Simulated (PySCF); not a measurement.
PySCF input:

```python
from pyscf import gto, scf, dft

mol = gto.M(
    atom='''
    Al    0.61554173   -0.06111989   -0.17309377
    F    -0.58758638    1.05964830   -0.74219183
    F    -0.30152945   -0.97136402    0.99221616
    ''',
    basis='def2-tzvpd',
    charge=-1,
    spin=0,
    verbose=4,
)

mf = scf.RHF(mol).density_fit(auxbasis='def2-universal-jkfit')
mf.conv_tol = 1e-9
mf.max_cycle = 100
mf.max_memory = 1500
mf.kernel()
if not mf.converged:
    mf = mf.newton()
    mf.kernel(mf.make_rdm1())
mf.analyze()
```

Predict the final energy.

-441.05150 Eh (HF/def2-TZVPD).
